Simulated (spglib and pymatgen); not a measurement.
Space group P6₃/mmc (No. 194); a = b = 2.8417 Å, c = 9.7468 Å, α = β = 90.00°, γ = 120.00°

| atom | site | symmetry | x | y | z |
|---|---|---|---|---|---|
| Be | 4f | 3m. | 0.3333 | 0.6667 | 0.0785 |
| Be | 2b | -6m2 | 0.0000 | 0.0000 | 0.2500 |
| N | 2a | -3m. | 0.0000 | 0.0000 | 0.0000 |
| N | 2c | -6m2 | 0.3333 | 0.6667 | 0.2500 |

Task: Do the factor-group analysis of the Γ-point phonons.

Result: Point group 6/mmm, 10 atoms in the primitive cell, 30 modes. Γ = A1g + 3B1g + E1g + 3E2g + 4A2u + 2B2u + 4E1u + 2E2u. Acoustic: A2u + E1u. IR active: 3A2u + 3E1u. Raman active: A1g + E1g + 3E2g. Silent: 3B1g + 2B2u + 2E2u. (Labels as in phonopy's character tables, standard setting.)

Coordinates from mp-6977 of the Materials Project (computed, not measured). (spglib and pymatgen; tolerance 0.01 Å.)
